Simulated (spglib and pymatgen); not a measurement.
Space group P6₃/mcm (No. 193); a = b = 9.059 Å, c = 7.005 Å, α = β = 90.00°, γ = 120.00°

```tsv
atom	site	symmetry	x	y	z
Ca	4d	3.2	0.3333	0.6667	0.0000
Ca	6g	m2m	0.2520	0.2520	0.7500
Sb	6g	m2m	0.3888	0.3888	0.2500
```

How many optical modes are there at Γ, of which symmetry, and which show in IR and Raman spectra?

Point group 6/mmm, 16 atoms in the primitive cell, 48 modes. Γ = 2A1g + 3A2g + B1g + 2B2g + 3E1g + 5E2g + 3A2u + 3B1u + 2B2u + 5E1u + 3E2u. Acoustic: A2u + E1u. IR active: 2A2u + 4E1u. Raman active: 2A1g + 3E1g + 5E2g. Silent: 3A2g + B1g + 2B2g + 3B1u + 2B2u + 3E2u. (Labels as in phonopy's character tables, standard setting.)

Structure: Materials Project mp-12467, relaxed with DFT. By spglib and pymatgen, symprec 0.01 Å.
